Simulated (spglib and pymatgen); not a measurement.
Space group C2/m (No. 12); a = 14.1254 Å, b = 3.9467 Å, c = 6.8270 Å, α = γ = 90.00°, β = 116.51°

| atom | site | symmetry | x | y | z |
|---|---|---|---|---|---|
| V | 4i | m | 0.2573 | 0.0000 | 0.2997 |
| Cr | 2a | 2/m | 0.0000 | 0.0000 | 0.0000 |
| Te | 4i | m | 0.1111 | 0.0000 | 0.4523 |
| Te | 4i | m | 0.3603 | 0.0000 | 0.0187 |

Decompose the zone-centre vibrations into irreducible representations and say which are IR or Raman active.

Point group 2/m, 7 atoms in the primitive cell, 21 modes. Γ = 6Ag + 3Bg + 4Au + 8Bu. Acoustic: Au + 2Bu. IR active: 3Au + 6Bu. Raman active: 6Ag + 3Bg. Silent: none. (Labels as in phonopy's character tables, standard setting.)

The structure is the DFT-relaxed one (GGA, GGA+U or r2SCAN) of Materials Project entry mp-1025278. (spglib and pymatgen; tolerance 0.01 Å.)
